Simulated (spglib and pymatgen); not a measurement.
## NbAl₆Mo: a form to analyse

The cell below is in an arbitrary setting: basis, origin, orientation and order of atoms are not standard.

```cif
data_Al6MoNb
_chemical_formula_sum 'Al6 Mo1 Nb1'
_space_group_name_H-M_alt 'P 1'
_space_group_IT_number 1
_cell_length_a 9.32206
_cell_length_b 3.83578
_cell_length_c 9.32206
_cell_angle_alpha 90.000
_cell_angle_beta 146.170
_cell_angle_gamma 65.703
loop_
_space_group_symop_operation_xyz
  'x, y, z'
loop_
_atom_site_label
_atom_site_type_symbol
_atom_site_fract_x
_atom_site_fract_y
_atom_site_fract_z
_atom_site_occupancy
Al1 Al 0.57148 0.02803 0.93433 1
Al2 Al 0.57990 0.51961 0.43433 1
Al3 Al 0.07148 0.02803 0.43433 1
Al4 Al 0.07990 0.51961 0.93433 1
Al5 Al 0.32569 0.77382 0.93433 1
Al6 Al 0.32569 0.27382 0.43433 1
Mo1 Mo 0.82569 0.77382 0.43433 1
Nb1 Nb 0.82569 0.27382 0.93433 1
```

### Question
Reduce this cell to its standard setting and name the space group.

### Answer
Tetragonal, point group 4/mmm, Pearson symbol tP8; the primitive cell holds 8 atoms. Sites, in one of the equivalent choices of origin:

Space group P4/mmm (No. 123); a = b = 3.8358 Å, c = 8.4963 Å, α = β = γ = 90.00°

| atom | site | symmetry | x | y | z |
|---|---|---|---|---|---|
| Al | 1c | 4/mmm | 0.5000 | 0.5000 | 0.0000 |
| Al | 1b | 4/mmm | 0.0000 | 0.0000 | 0.5000 |
| Al | 4i | 2mm. | 0.0000 | 0.5000 | 0.2458 |
| Nb | 1d | 4/mmm | 0.5000 | 0.5000 | 0.5000 |
| Mo | 1a | 4/mmm | 0.0000 | 0.0000 | 0.0000 |

The structure is the DFT-relaxed one (GGA, GGA+U or r2SCAN) of Materials Project entry mp-1220329. (spglib and pymatgen; tolerance 0.01 Å.)
